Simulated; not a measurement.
Species: H2Al, SMILES `[AlH2]` (charge 0, multiplicity 2).

Give a relaxed geometry from CAM-B3LYP-D3(BJ)/def2-TZVP.

the end point of this relaxation (outside a Z-matrix the atoms follow the SMILES, hydrogens last).
Z-matrix (Å, degrees):
```
Al
H 1 1.5930
H 1 1.5930 2 118.04
```
